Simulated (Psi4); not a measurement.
PBE-D3(BJ) against SAPT0 for weakly bound pairs: interaction energy at the lowest point of the other level's approach curve.

Values in kJ/mol, from Psi4. Where two bases are given, the first is that of PBE-D3(BJ). SAPT0 is a level with its own limits. The orientations were chosen at GFN2-xTB, which favours that level's own wells.

```
system                                   basis  PBE-D3(BJ)  SAPT0  PBE-D3(BJ) − SAPT0
---------------------  -----------------------  ----------  -----  ------------------
CC#N.S=C=S singlet     def2-TZVP / jun-cc-pVDZ        -6.7   -5.6                -1.1
FB(F)F.FC(F)F singlet  def2-TZVP / jun-cc-pVDZ        -6.1   -5.6                -0.5
CO.O=C=O singlet       def2-TZVP / jun-cc-pVDZ        -8.6   -8.1                -0.6
CC.FF singlet          def2-TZVP / jun-cc-pVDZ        -2.5   -0.7                -1.8
CCl.Cl singlet         def2-TZVP / jun-cc-pVDZ       -14.5  -10.4                -4.1
O=CO.S=C=S singlet     def2-TZVP / jun-cc-pVDZ        -8.0   -6.5                -1.5
C=O.O=S=O singlet      def2-TZVP / jun-cc-pVDZ       -19.6  -19.8                 0.2
C.CC#N singlet         def2-TZVP / jun-cc-pVDZ        -5.2   -2.6                -2.6
[GeH4].[SiH4] singlet  def2-TZVP / jun-cc-pVDZ        -3.4   -0.8                -2.6
BrBr.FB(F)F singlet    def2-TZVP / jun-cc-pVDZ        -2.9   -0.9                -2.0
CC.ClB(Cl)Cl singlet   def2-TZVP / jun-cc-pVDZ        -7.1   -3.5                -3.6
```

The mean difference from SAPT0 is -1.8 kJ/mol (median -1.8) and the mean absolute one 1.9 kJ/mol (median 1.8); PBE-D3(BJ) lies above in 1 and below in 10 of 11 cases. It is closest for C=O.O=S=O singlet (0.2), FB(F)F.FC(F)F singlet (-0.5), CO.O=C=O singlet (-0.6) and furthest off for CCl.Cl singlet (-4.1), CC.ClB(Cl)Cl singlet (-3.6), C.CC#N singlet (-2.6).
